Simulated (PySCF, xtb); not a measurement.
BeF, SMILES [Be+][F], charge +1.

Harmonic wavenumbers (cm⁻¹) from GFN2-xTB run with xtb at its own minimum, in rising order: 1424.

Q: What does PySCF with PBE0-D3(BJ)/def2-TZVPD give at its own minimum? (The exact figures need the calculation; the answer reports its results.)

A: 1431. Paired by order, the mean absolute difference is 7 cm⁻¹ and the zero-point energies are 2.0 and 2.0 kcal/mol.
